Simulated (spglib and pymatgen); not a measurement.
Total pair distribution g(r) of the ideal crystal, all pairs weighted alike, broadened by a Gaussian of σ = 0.08 Å:

(r (Å), g(r)): (1.6, 0.00); (1.7, 0.02); (1.8, 0.24); (1.9, 0.88); (2.0, 1.33); (2.1, 1.88); (2.2, 2.45); (2.3, 2.03); (2.4, 0.53); (2.5, 0.17); (2.6, 0.86); (2.7, 1.80); (2.8, 1.73); (2.9, 0.97); (3.0, 0.43); (3.1, 0.51); (3.2, 0.45); (3.3, 0.48); (3.4, 1.17); (3.5, 1.34); (3.6, 0.86); (3.7, 0.55); (3.8, 0.78); (3.9, 1.35); (4.0, 1.52); (4.1, 1.64); (4.2, 1.40); (4.3, 1.15); (4.4, 1.58); (4.5, 1.42); (4.6, 0.84); (4.7, 0.66); (4.8, 0.44); (4.9, 0.31); (5.0, 0.31); (5.1, 0.61); (5.2, 1.12); (5.3, 1.26); (5.4, 1.18); (5.5, 1.03); (5.6, 1.31); (5.7, 1.18); (5.8, 0.86); (5.9, 0.68); (6.0, 0.78)

### Question
Pick the candidate that matches the pair distribution.
A) Mn2TeO6, P4₂/mnm (No. 136), a = b = 4.6058 Å, c = 9.0784 Å, α = β = γ = 90.00°
B) Li4TeO5, P-1 (No. 2), a = 5.0847 Å, b = 5.1422 Å, c = 7.7247 Å, α = 107.72°, β = 102.03°, γ = 101.67°
C) In6TeO12, R-3, hexagonal axes (No. 148), a = b = 9.4837 Å, c = 9.0347 Å, α = β = 90.00°, γ = 120.00°
D) TePbO3, P4₁ (No. 76), a = b = 5.3503 Å, c = 11.9679 Å, α = β = γ = 90.00°

### Answer
C, In6TeO12, R-3, hexagonal axes (No. 148), a = b = 9.4837 Å, c = 9.0347 Å, α = β = 90.00°, γ = 120.00°

Other candidates: Mn2TeO6, DFT-relaxed, Materials Project mp-1210598; TePbO3, DFT-relaxed, Materials Project mp-555021; Li4TeO5, DFT-relaxed, Materials Project mp-4804.

The structure is the DFT-relaxed one (GGA, GGA+U or r2SCAN) of Materials Project entry mp-22189. By spglib and pymatgen, symprec 0.01 Å.
